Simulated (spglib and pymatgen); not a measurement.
Space group P6₃/mcm (No. 193); a = 8.3491 Å, b = 8.3491 Å, c = 5.5855 Å, α = 90.00°, β = 90.00°, γ = 120.00°

```csv
atom,site,symmetry,x,y,z
Ti,6g,m2m,0.2623,0.2623,0.2500
Ti,4d,3.2,0.3333,0.6667,0.0000
Cu,2b,-3.m,0.0000,0.0000,0.0000
Bi,6g,m2m,0.6173,0.6173,0.2500
```

### Question
List the strongest reflections for Cu Kα1 radiation (λ = 1.54056 Å).

### Answer
Simulated powder pattern, Cu Kα1, λ = 1.54056 Å (kinematic, ideal powder, no thermal factors, no anomalous dispersion; the 30 strongest lines at most, above 1 %, up to 2θ = 90°):

```csv
2θ (°),d (Å),I/Imax (%),hkl
21.27,4.175,18,(1 1 -2 0)
24.60,3.615,20,(2 0 -2 0)
26.64,3.344,100,(1 1 -2 1)
32.02,2.793,26,(0002)
36.58,2.455,63,(2 1 -3 1)
37.28,2.410,70,(3 0 -3 0)
38.76,2.321,67,(1 1 -2 2)
40.79,2.210,7.4,(2 0 -2 2)
46.40,1.955,19,(2 2 -4 1)
48.17,1.887,37,(3 1 -4 1)
49.94,1.825,17,(3 0 -3 2)
53.87,1.700,16,(1 1 -2 3)
54.87,1.672,13,(2 2 -4 2)
55.34,1.659,8.4,(3 2 -5 0)
56.44,1.629,7.9,(3 1 -4 2)
60.08,1.539,15,(2 1 -3 3)
60.97,1.518,5.3,(4 1 -5 1)
64.37,1.446,11,(5 0 -5 0)
65.38,1.426,7.6,(3 2 -5 2)
66.96,1.396,7.4,(0004)
67.34,1.389,6.6,(2 2 -4 3)
68.21,1.374,9.9,(4 1 -5 2)
68.74,1.364,13,(3 1 -4 3)
70.95,1.327,21,(4 2 -6 1)
73.72,1.284,13,(5 0 -5 2)
75.03,1.265,5.6,(5 1 -6 1)
77.74,1.227,6.8,(4 2 -6 2)
79.21,1.208,15,(3 0 -3 4)
82.98,1.163,6.0,(4 3 -7 1)
88.73,1.102,12,(4 2 -6 3)
```

Structure: Materials Project mp-1208323, relaxed with DFT. Analysis: spglib and pymatgen, 0.01 Å.
